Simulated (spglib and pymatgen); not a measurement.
# LiFe(SeO3)2 in I-42d

Space group I-42d (No. 122); a = b = 10.8486 Å, c = 10.1569 Å, α = β = γ = 90.00°

```json
[
 {"atom": "Li", "site": "8d", "symmetry": ".2.", "x": "0.4354", "y": "0.2500", "z": "0.1250"},
 {"atom": "Fe", "site": "8d", "symmetry": ".2.", "x": "0.2500", "y": "0.2126", "z": "0.3750"},
 {"atom": "Se", "site": "16e", "symmetry": "1", "x": "0.2257", "y": "0.0547", "z": "0.0916"},
 {"atom": "O", "site": "16e", "symmetry": "1", "x": "0.2919", "y": "0.0715", "z": "0.2467"},
 {"atom": "O", "site": "16e", "symmetry": "1", "x": "0.3176", "y": "0.1589", "z": "0.0046"},
 {"atom": "O", "site": "16e", "symmetry": "1", "x": "0.0820", "y": "0.2096", "z": "0.2909"}
]
```

Q: How many optical modes are there at Γ, of which symmetry, and which show in IR and Raman spectra?

A: Point group -42m, 40 atoms in the primitive cell, 120 modes. Γ = 14A1 + 16A2 + 14B1 + 16B2 + 30E. Acoustic: B2 + E. IR active: 15B2 + 29E. Raman active: 14A1 + 14B1 + 15B2 + 29E. Silent: 16A2. (Labels as in phonopy's character tables, standard setting.)

Coordinates from mp-558555 of the Materials Project (computed, not measured). Analysis: spglib and pymatgen, 0.01 Å.
